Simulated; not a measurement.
Space group Fd-3m, origin choice 1 (No. 227); a = b = c = 5.468 Å, α = β = γ = 90.00°

```csv
atom,site,symmetry,x,y,z
V,8a,-43m,0.0000,0.0000,0.0000
```

Q: Generate every atomic position in the conventional cell.

A: 8 atoms, in fractional coordinates:

```
atom       x       y       z
----  ------  ------  ------
V     0.0000  0.0000  0.0000
V     0.0000  0.5000  0.5000
V     0.2500  0.2500  0.2500
V     0.2500  0.7500  0.7500
V     0.5000  0.0000  0.5000
V     0.5000  0.5000  0.0000
V     0.7500  0.2500  0.7500
V     0.7500  0.7500  0.2500
```

Relaxed structure: PBE, magnetic, in a state not proven the lowest, no dispersion term. These elements were put into this structure type; it need not be a real phase. (spglib and pymatgen; tolerance 0.01 Å.)
